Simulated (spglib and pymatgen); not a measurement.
**La2SnS5 in Pbam**

Space group Pbam (No. 55); a = 7.9839 Å, b = 11.3341 Å, c = 4.0190 Å, α = β = γ = 90.00°

| atom | site | symmetry | x | y | z |
|---|---|---|---|---|---|
| La | 4h | ..m | 0.0751 | 0.3311 | 0.5000 |
| Sn | 2a | ..2/m | 0.0000 | 0.0000 | 0.0000 |
| S | 4h | ..m | 0.1872 | 0.0693 | 0.5000 |
| S | 4g | ..m | 0.3577 | 0.2984 | 0.0000 |
| S | 2c | ..2/m | 0.0000 | 0.5000 | 0.0000 |

Generate every atomic position in the conventional cell.

16 atoms, in fractional coordinates:

| atom | x | y | z |
|---|---|---|---|
| La | 0.0751 | 0.3311 | 0.5000 |
| La | 0.4249 | 0.8311 | 0.5000 |
| La | 0.5751 | 0.1689 | 0.5000 |
| La | 0.9249 | 0.6689 | 0.5000 |
| Sn | 0.0000 | 0.0000 | 0.0000 |
| Sn | 0.5000 | 0.5000 | 0.0000 |
| S | 0.1872 | 0.0693 | 0.5000 |
| S | 0.3128 | 0.5693 | 0.5000 |
| S | 0.6872 | 0.4307 | 0.5000 |
| S | 0.8128 | 0.9307 | 0.5000 |
| S | 0.1423 | 0.7984 | 0.0000 |
| S | 0.3577 | 0.2984 | 0.0000 |
| S | 0.6423 | 0.7016 | 0.0000 |
| S | 0.8577 | 0.2016 | 0.0000 |
| S | 0.0000 | 0.5000 | 0.0000 |
| S | 0.5000 | 0.0000 | 0.0000 |

The structure is the DFT-relaxed one (GGA, GGA+U or r2SCAN) of Materials Project entry mp-12170. By spglib and pymatgen, symprec 0.01 Å.
